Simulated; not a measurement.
Input:

Input for the program:
```yaml
crystal:
  periodic: [false, false, false]
  atoms:
    - {symbol: C, position_ang: [1.96601888, -0.04946700, 0.02348370]}
    - {symbol: C, position_ang: [0.57907771, -0.38130044, -0.23869574]}
    - {symbol: O, position_ang: [0.32078892, -1.40999237, -0.93508615]}
    - {symbol: C, position_ang: [-0.57244963, 0.50190317, 0.31965868]}
    - {symbol: O, position_ang: [-0.22203995, 1.44806459, 0.96342809]}
    - {symbol: C, position_ang: [-1.97955507, 0.09928933, 0.00949435]}
    - {symbol: H, position_ang: [2.14831392, 0.97650191, -0.32277561]}
    - {symbol: H, position_ang: [2.65476464, -0.75609138, -0.42993541]}
    - {symbol: H, position_ang: [2.10704285, 0.01662186, 1.11044446]}
    - {symbol: H, position_ang: [-2.16167286, 0.09446527, -1.07086697]}
    - {symbol: H, position_ang: [-2.20426509, -0.89614213, 0.40823284]}
    - {symbol: H, position_ang: [-2.65815279, 0.81412665, 0.46870619]}
    - {symbol: H, position_ang: [-0.63457375, -1.57661035, -1.07418699]}
basis:
  gaussian:
    orbitals: cc-pVTZ-DK
total_charge: 1
magnetization: {spin_polarized: false}
correlation: {method: ccsd_t, electrons: outside_noble_gas}
```

Question: Predict the final energy.

Answer: -306.45770 Eh (X2C-CCSD(T)/cc-pVTZ-DK). The basis has 278 functions.

It need not be the lowest isomer of its formula.
